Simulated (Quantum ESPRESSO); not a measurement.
Rb2ScTlF6, space group Fm-3m (No. 225):

```yaml
crystal:
  lattice:
    - [0.00000, 4.69956, 4.69956]
    - [4.69956, 0.00000, 4.69956]
    - [4.69956, 4.69956, 0.00000]
  atoms:
    - { symbol: Rb, position: [0.75000, 0.75000, 0.75000] }
    - { symbol: Rb, position: [0.25000, 0.25000, 0.25000] }
    - { symbol: Sc, position: [0.00000, 0.00000, 0.00000] }
    - { symbol: Tl, position: [0.50000, 0.50000, 0.50000] }
    - { symbol: F, position: [0.78333, 0.21667, 0.21667] }
    - { symbol: F, position: [0.21667, 0.78333, 0.78333] }
    - { symbol: F, position: [0.21667, 0.78333, 0.21667] }
    - { symbol: F, position: [0.78333, 0.21667, 0.78333] }
    - { symbol: F, position: [0.21667, 0.21667, 0.78333] }
    - { symbol: F, position: [0.78333, 0.78333, 0.21667] }
```
The cell comes from the Materials Project (a computed structure). It is Rb2ScTlF6 in Fm-3m; whether this form has been observed was not checked. Stability against distortions was not tested. The run has no spin polarisation.

| site | Wyckoff letter | site symmetry |
|---|---|---|
| Rb | c | -43m |
| Sc | a | m-3m |
| Tl | b | m-3m |
| F | e | 4mm |

Cores are frozen. Against all-electron runs on small test molecules, this scheme's |Vzz| missed by −6 to +4 % (−29 % in KF) on F.

Problem. Where does symmetry force the field gradient to vanish or to be axial, and what does PBE PAW (JTH datasets; density from pw.x of a modified build of Quantum ESPRESSO, gradients reconstructed from it by a script) give?

Solution. 
| site | by symmetry | Vzz (a.u.) | η_Q |
|---|---|---|---|
| Rb | vanishes (cubic site) | 0 | – |
| Sc | vanishes (cubic site) | 0 | – |
| Tl | vanishes (cubic site) | 0 | – |
| F | axial, η = 0 (an axis of order 3 or more) | 0.271 | 0.00 |
